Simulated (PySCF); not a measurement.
Gas-phase reaction: 3 CH3CF3 + C3H4 (allene) → 4 CH2F + 5 CHF

Method: PySCF energies plus ideal-gas RRHO corrections (1 bar). † marks an energy on the PBE0/def2-TZVP geometry and frequencies; other levels use their own. Open shells (unrestricted): CH2F (multiplicity 2); the rest are closed-shell singlets. B3LYP is the form with VWN-RPA correlation. CH2F, CHF: computed as isolated molecules; such fragments, hydroxides, amides, oligomers or adducts are transient or little studied in the gas.

PBE0/def2-TZVP gives ΔH°(298 K) = 2737 kJ.

### Question
What do B3LYP/def2-TZVP†, LDA/def2-TZVP†, r2SCAN/def2-TZVP† give?

### Answer
B3LYP/def2-TZVP†: 2585 kJ; LDA/def2-TZVP†: 3105 kJ; r2SCAN/def2-TZVP†: 2737 kJ. For scale, ΔH°(298 K) is 2737 kJ at this level, 2681 kJ at ωB97M-V/def2-TZVP†, and runs from 2269 to 3105 kJ over the 20 levels computed († marks an energy on the PBE0/def2-TZVP geometry).
